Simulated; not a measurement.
Job for the program: R-wB97M-V/def2-TZVPP on C6H4F2 (SMILES Fc1ccc(F)cc1).

Input for the program:
```yaml
crystal:
  periodic: [false, false, false]
  atoms:
    - {symbol: F, position_ang: [2.52476870, -0.99518118, 0.01604436]}
    - {symbol: C, position_ang: [1.26836250, -0.49994783, 0.00806038]}
    - {symbol: C, position_ang: [0.20228652, -1.38181289, 0.01497376]}
    - {symbol: C, position_ang: [-1.09084516, -0.87210286, 0.00675586]}
    - {symbol: C, position_ang: [-1.26836174, 0.49994639, -0.00806080]}
    - {symbol: F, position_ang: [-2.52476659, 0.99518715, -0.01604409]}
    - {symbol: C, position_ang: [-0.20228472, 1.38181341, -0.01497400]}
    - {symbol: C, position_ang: [1.09084378, 0.87210382, -0.00675618]}
    - {symbol: H, position_ang: [0.38610182, -2.44691608, 0.02657763]}
    - {symbol: H, position_ang: [-1.95205971, -1.52529083, 0.01171947]}
    - {symbol: H, position_ang: [-0.38610818, 2.44691627, -0.02657733]}
    - {symbol: H, position_ang: [1.95206279, 1.52528463, -0.01171909]}
basis:
  gaussian:
    orbitals: def2-TZVPP
hamiltonian:
  xc: {name: wB97M-V}
scf: {lower_state_search: off}
```

The head of its log:

```
WARN dft: RAYON_NUM_THREADS=6 ignored (pool sized by the plan → 6); use --threads N
Functional definition: wB97M-V
these checks for a lower state are left out or cut short: stability, starts, cluster_reference, orbital_swaps, neighbouring_geometries, increment
integrals: 0.38 GiB planned
1628 factors; their error is unknown
integrals: 0.42 GiB planned
371 factors; integrals over basis functions are off by at most 7.8e-6 eV
mean field: 3.13 GiB planned
mean field evaluation 1: about -11717.2304 eV, gradient 4.6e1 eV
mean field evaluation 2: about -11719.7974 eV, gradient 3.1e1 eV
```

**Question.** What total energy does the run end on?

**Answer.** -430.7636 hartree.
